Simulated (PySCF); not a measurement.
Gas-phase reaction: HBNH + 2 BCl3 = BCl2NH2 + 2 BCl2

Method: PySCF energies (xtb for GFN2) plus ideal-gas RRHO corrections (1 bar). † marks an energy on the PBE0/def2-TZVP geometry and frequencies; other levels use their own. CCSD(T) freezes the core. Open shells (unrestricted): BCl2 (multiplicity 2); the rest are closed-shell singlets. GFN2 has no spin-polarisation term. HBNH, BCl2NH2: computed as isolated molecules; such fragments, hydroxides, amides, oligomers or adducts are transient or little studied in the gas. CCSD(T) isn't extrapolated to the basis-set limit; its ΔH°(298 K) is 294.7 kJ in def2-SVP and 284.7 kJ in def2-TZVPP. The harmonic model lacks anharmonicity and excited electronic states, which grow with temperature; levels with a mode under 35 cm⁻¹ are left out. Internal rotation in BCl2NH2 is treated as a harmonic vibration of one conformer, which makes the entropy rough.

ΔH° and ΔS° at 298 K: CCSD(T)/def2-SVP† 295 kJ, 45 J/K; CCSD(T)/def2-TZVPP† 285 kJ, 45 J/K; GFN2-xTB 327 kJ, 39 J/K.

**Question.** With the heat capacities included, give log10 K (1 bar) at 600, 1000, 1200, 1400, 1600 K from CCSD(T)/def2-SVP†, CCSD(T)/def2-TZVPP†, GFN2-xTB.

**Answer.** 
```csv
T (K),CCSD(T)/def2-SVP†,CCSD(T)/def2-TZVPP†,GFN2-xTB
600,-23.4,-22.5,-26.6
1000,-13.2,-12.7,-15.4
1200,-10.7,-10.3,-12.6
1400,-8.9,-8.6,-10.6
1600,-7.6,-7.3,-9.1
```
